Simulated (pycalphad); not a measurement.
An equivalent pycalphad script:

```python
from pycalphad import Database, equilibrium, calculate, variables as v
import numpy as np
db = Database('COST507.tdb')
comps = ['AL', 'TI', 'VA']
phases = ['AL11TI5', 'AL2TI', 'AL3M_D022', 'ALM_D019', 'ALTI', 'BCC_A2', 'FCC_A1', 'HCP_A3', 'LIQUID']
eq = equilibrium(db, comps, phases, {v.X('TI'): 0.886, v.T: np.arange(2600, 499, -100), v.P: 101325, v.N: 1}, output=['HM', 'SM'])
```

CALPHAD calculation (pycalphad, COST 507 light-alloy database (1999)), 1 atm. These are 1990s assessments: newer ones move some temperatures and phases. Phase fractions are per mole of atoms. Diffusion is slow at the low end, where real alloys seldom reach equilibrium.

Results at three of the temperatures:

```
T = 1800.00 K, P = 101325 Pa, N = 1 mol of atoms
G = -117035 J/mol, H = 39073 J/mol, S = 86.73 J/(mol K)  (SER reference)
chemical potentials (J/mol): Al -175341, Ti -109533
phase             fraction      x(Al)      x(Ti)
BCC_A2              1.0000     0.1140     0.8860
```

```
T = 1200.00 K, P = 101325 Pa, N = 1 mol of atoms
G = -69020 J/mol, H = 15478 J/mol, S = 70.42 J/(mol K)  (SER reference)
chemical potentials (J/mol): Al -138350, Ti -60100
phase             fraction      x(Al)      x(Ti)
HCP_A3              1.0000     0.1140     0.8860
```

```
T = 800.00 K, P = 101325 Pa, N = 1 mol of atoms
G = -43373 J/mol, H = 2350 J/mol, S = 57.15 J/(mol K)  (SER reference)
chemical potentials (J/mol): Al -117851, Ti -33791
phase             fraction      x(Al)      x(Ti)
HCP_A3              1.0000     0.1140     0.8860
```

Changes of the phase set, refined by bisection:

```
T (K)      phases above       phases below
------  ---------------  -----------------
1977.9           LIQUID    BCC_A2 + LIQUID
1975.1  BCC_A2 + LIQUID             BCC_A2
1302.2           BCC_A2    BCC_A2 + HCP_A3
1280.0  BCC_A2 + HCP_A3             HCP_A3
798.8            HCP_A3  ALM_D019 + HCP_A3
```

Database names, with the compositions (at.%) that they take in these runs: ALM_D019: Ti 77 Al 22. BCC_A2 is bcc; HCP_A3 is hcp.
